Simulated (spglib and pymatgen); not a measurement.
Simulated powder pattern, Fe Kα, λ = 1.93735 Å (kinematic, ideal powder, no thermal factors, no anomalous dispersion; the 14 strongest lines at most, above 1 %, up to 2θ = 90°):

```csv
2θ (°),I/Imax (%)
24.31,17
30.89,16
31.98,34
40.57,100
41.62,28
45.69,33
48.79,28
49.80,25
50.54,51
52.72,55
70.48,26
75.25,18
83.73,15
86.09,16
```

Problem. To which candidate does the pattern belong?
A) Ho2Fe3Si5, P4/mnc (No. 128), a = b = 10.2882 Å, c = 5.4528 Å, α = β = γ = 90.00°
B) Ho3Co2Si7, Amm2 (No. 38), a = 4.0327 Å, b = 3.9761 Å, c = 24.5111 Å, α = β = γ = 90.00°
C) Ho2Sc3Si4, Pnma (No. 62), a = 7.0654 Å, b = 13.9412 Å, c = 7.3802 Å, α = β = γ = 90.00°
D) Ho2Ti3Si4, P4₁2₁2 (No. 92), a = b = 7.0288 Å, c = 12.9065 Å, α = β = γ = 90.00°

Solution. A, Ho2Fe3Si5, P4/mnc (No. 128), a = b = 10.2882 Å, c = 5.4528 Å, α = β = γ = 90.00°

Other candidates: Ho3Co2Si7, DFT-relaxed, Materials Project mp-1212314; Ho2Ti3Si4, DFT-relaxed, Materials Project mp-510084; Ho2Sc3Si4, DFT-relaxed, Materials Project mp-1212379.

The structure is the DFT-relaxed one (GGA, GGA+U or r2SCAN) of Materials Project entry mp-1200585. Analysis: spglib and pymatgen, 0.01 Å.
